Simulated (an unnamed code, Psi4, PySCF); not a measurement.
Species: AlCl$_{2}$, charge 1, multiplicity 1. SMILES: [Cl][Al+][Cl]
Coordinates optimised at B3LYP-D3(BJ)/def2-TZVP (unnamed code):
```xyz
3

Al     0.0000     0.0000     0.0000
Cl     0.0000     0.0000     2.0033
Cl     0.0000     0.0000    -2.0033
```
Charge +1, spin multiplicity 1.

Property: vertical triplet-singlet gap, E(triplet) - E(singlet), in eV. Conventions: no dispersion term unless named; 6-311+G** with 5d, 6d on Na to Ar in the unnamed code; spin-orbit terms left out; non-relativistic; 6-31G* and kin with 6d, 5d where marked; UHF or UKS for open shells; each state is the SCF solution reached for its charge and spin; frozen cores in correlated levels. Ab initio and DFT rows: single points at B3LYP-D3(BJ) geometries (unnamed code). The spin state of an ion or metal species was assumed, not searched. Levels can end on unlike triplets.

```json
[
 {"level": "HF/6-31G*", "program": "unnamed code", "vertical triplet-singlet gap, E(triplet) - E(singlet) (eV)": "5.28"},
 {"level": "HF/6-311+G**", "program": "unnamed code", "vertical triplet-singlet gap, E(triplet) - E(singlet) (eV)": "5.24"},
 {"level": "PBE/6-31G*", "program": "unnamed code", "vertical triplet-singlet gap, E(triplet) - E(singlet) (eV)": "4.65"},
 {"level": "PBE/6-311+G**", "program": "unnamed code", "vertical triplet-singlet gap, E(triplet) - E(singlet) (eV)": "4.64"},
 {"level": "B3LYP/STO-3G", "program": "unnamed code", "vertical triplet-singlet gap, E(triplet) - E(singlet) (eV)": "5.17"},
 {"level": "B3LYP/3-21G", "program": "unnamed code", "vertical triplet-singlet gap, E(triplet) - E(singlet) (eV)": "4.79"},
 {"level": "B3LYP/6-31G*", "program": "unnamed code", "vertical triplet-singlet gap, E(triplet) - E(singlet) (eV)": "4.96"},
 {"level": "B3LYP/6-311+G**", "program": "unnamed code", "vertical triplet-singlet gap, E(triplet) - E(singlet) (eV)": "4.96"},
 {"level": "M06-2X/6-31G* (5d)", "program": "PySCF", "vertical triplet-singlet gap, E(triplet) - E(singlet) (eV)": "5.31"},
 {"level": "wB97X-D/6-31G*", "program": "Psi4", "vertical triplet-singlet gap, E(triplet) - E(singlet) (eV)": "5.51"},
 {"level": "MP2/6-31G*", "program": "unnamed code", "vertical triplet-singlet gap, E(triplet) - E(singlet) (eV)": "5.83"},
 {"level": "MP2/6-311+G**", "program": "unnamed code", "vertical triplet-singlet gap, E(triplet) - E(singlet) (eV)": "5.80"},
 {"level": "PBE/def2-TZVPD", "program": "unnamed code", "vertical triplet-singlet gap, E(triplet) - E(singlet) (eV)": "4.73"},
 {"level": "B3LYP/def2-TZVPD", "program": "unnamed code", "vertical triplet-singlet gap, E(triplet) - E(singlet) (eV)": "5.04"}
]
```

No value to compare with is used here. The 12 habitual levels span 4.64 (PBE/6-311+G**) to 5.83 eV (MP2/6-31G*); B3LYP/def2-TZVPD gives 5.04.

The levels are drawn from those run, B3LYP/6-31G* more often than the rest, none by its result; left out are runs that failed, that the program found above a lower state of the same kind, or whose <S^2> lies over 0.5 above the pure value.
